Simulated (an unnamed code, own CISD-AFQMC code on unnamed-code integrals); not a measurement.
C2HClSi, SMILES `C#C[Si]Cl` (excited triplet) (charge 0, multiplicity 3). This triplet is an excited state, 1.69 eV above the relaxed singlet at the level B3LYP/cc-pVTZ // PBE0-D3(BJ)/def2-TZVP (unnamed code).

Cartesian coordinates (Å):
SMILES: C#C[Si]Cl
```xyz
5

C     -1.4612     0.1033    -0.0680
C     -0.3108    -0.1686    -0.3499
Si     1.3044    -0.7040    -0.8382
Cl     2.9339     0.4163    -0.3244
H     -2.4663     0.3530     0.1847
```
Charge 0, spin multiplicity 3.

Frozen-core correlation energies in cc-pVDZ at a geometry from PBE0-D3(BJ)/def2-TZVP, on an HF energy of -824.67378 Ha (<S^2> = 2.17). Wave-function levels are from the unnamed code, the walk from an own CISD-AFQMC code on the unnamed code integrals (time step 0.005/Ha, trial state from CCSD amplitudes, largest double 0.07).

```json
[
 {"level": "MP2", "correlation energy (mHa)": "-422.5"},
 {"level": "CCSD", "correlation energy (mHa)": "-463.8"},
 {"level": "CCSD(T)", "correlation energy (mHa)": "-481.6"}
]
```

### Question
What correlation energy does phaseless AFQMC give, and where does it lie among these levels?

### Answer
-484.0 ± 0.4 mHa (one standard error). AFQMC minus each level: MP2 -61.5 mHa, CCSD -20.2 mHa, CCSD(T) -2.4 mHa. The trial state is poor here (a large double or spin contamination), so the constraint can bias the walk beyond its error bar.
